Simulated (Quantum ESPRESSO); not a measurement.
Cs2KYBr6, space group Fm-3m (No. 225):

```xyz
10
Lattice="0.0000 5.9698 5.9698 5.9698 0.0000 5.9698 5.9698 5.9698 0.0000" Properties=species:S:1:pos:R:3 pbc="T T T"
K      5.9698     5.9698     5.9698
Cs     8.9547     8.9547     8.9547
Cs     2.9849     2.9849     2.9849
Y      0.0000     0.0000     0.0000
Br     2.7997     5.9698     5.9698
Br     9.1398     5.9698     5.9698
Br     5.9698     2.7997     5.9698
Br     5.9698     9.1398     5.9698
Br     5.9698     5.9698     2.7997
Br     5.9698     5.9698     9.1398
```
The geometry is a computed Materials Project entry, not a measured one. It is Cs2KYBr6 in Fm-3m; whether this form has been observed was not checked. Stability against distortions was not tested. The run has no spin polarisation.

```
site  Wyckoff letter  site symmetry
----  --------------  -------------
K                  b           m-3m
Cs                 c           -43m
Y                  a           m-3m
Br                 e            4mm
```

Cores are frozen. Against all-electron runs on small test molecules, this scheme's |Vzz| missed by −5 % on Br.

### Question
Where does symmetry force the field gradient to vanish or to be axial, and what does a PBE PAW density (pw.x of a modified build of Quantum ESPRESSO, JTH datasets) with the all-electron reconstruction of Petrilli and co-workers give?

### Answer
```json
[
 {"site": "K", "by symmetry": "vanishes (cubic site)", "Vzz (a.u.)": "0", "η_Q": "–"},
 {"site": "Cs", "by symmetry": "vanishes (cubic site)", "Vzz (a.u.)": "0", "η_Q": "–"},
 {"site": "Y", "by symmetry": "vanishes (cubic site)", "Vzz (a.u.)": "0", "η_Q": "–"},
 {"site": "Br", "by symmetry": "axial, η = 0 (an axis of order 3 or more)", "Vzz (a.u.)": "0.844", "η_Q": "0.00"}
]
```
